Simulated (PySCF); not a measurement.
Gas-phase reaction: 2 GaCl + Br₂ ⇌ 2 GaBr + 2 Cl

Energies from PySCF, thermal terms from the rigid-rotor harmonic-oscillator model, ideal gas at 1 bar. † marks an energy on the PBE0/def2-TZVP geometry and frequencies; other levels use their own. 6-31G* has spherical d functions here. Open shells (unrestricted): Cl (multiplicity 2); the rest are closed-shell singlets. Spin-orbit splitting is ignored; it lowers the true energy and changes the entropy of Cl. B3LYP is the form with VWN-RPA correlation. Br, Ga: all electrons, no relativistic terms.

ωB97M-V/def2-TZVP† gives ΔH°(298 K) = 313 kJ.

### Question
What do HF/6-31G*, ωB97X-V/def2-TZVP†, B3LYP/def2-TZVP† give?

### Answer
HF/6-31G*: 115 kJ; ωB97X-V/def2-TZVP†: 307 kJ; B3LYP/def2-TZVP†: 291 kJ. For scale, ΔH°(298 K) is 313 kJ at this level, 307 kJ at ωB97X-V/def2-TZVP†, and runs from 115 to 401 kJ over the 20 levels computed.
